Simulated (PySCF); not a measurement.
C4H4OSi. Atoms are numbered in the order given.

```xyz
10

Si    -0.4305    -0.4759     0.0000
O      0.4272    -1.9016     0.0000
C     -0.0412     0.5420     1.4786
C      0.2219     1.2065     2.4679
C     -0.0412     0.5420    -1.4786
C      0.2219     1.2065    -2.4679
H     -1.8522    -0.8693     0.0000
H      1.3919    -1.8254     0.0000
H      0.4508     1.7935     3.3388
H      0.4508     1.7935    -3.3388
```

Geometry: TPSSh-D3(BJ)/def2-SVP. This is a generated structure with no PubChem entry under its InChIKey; it may be hypothetical. One conformer was computed; it need not be the lowest.

The numbers are results of r2SCAN/def2-TZVP (PySCF), not measurements.

ESP charges are fitted to the potential on shells at 1.4 to 2.0 van der Waals radii. Atomic charges (e):

| atom | ESP fit | Löwdin | meta-Löwdin | Mulliken | IAO |
|---|---|---|---|---|---|
| Si1 | 0.80 | 0.19 | 1.04 | 0.59 | 1.21 |
| O2 | -0.67 | -0.10 | -0.74 | -0.53 | -0.79 |
| C3 | -0.24 | -0.19 | -0.32 | -0.19 | -0.37 |
| C4 | -0.29 | -0.08 | -0.14 | -0.18 | -0.17 |
| C5 | -0.24 | -0.19 | -0.32 | -0.19 | -0.37 |
| C6 | -0.29 | -0.08 | -0.14 | -0.18 | -0.17 |
| H7 | -0.09 | -0.01 | -0.10 | -0.03 | -0.13 |
| H8 | 0.43 | 0.19 | 0.36 | 0.33 | 0.37 |
| H9 | 0.30 | 0.13 | 0.18 | 0.19 | 0.21 |
| H10 | 0.30 | 0.13 | 0.18 | 0.19 | 0.21 |

Computed Mayer and Wiberg (Löwdin basis) orders of the bonds:
```csv
bond,Mayer,Wiberg
Si1–O2,1.20,1.65
Si1–C3,0.98,1.12
C3–C4,2.76,2.99
Si1–C5,0.98,1.12
C5–C6,2.76,2.99
Si1–H7,0.93,0.87
O2–H8,0.87,1.01
C4–H9,0.95,0.92
C6–H10,0.95,0.92
```
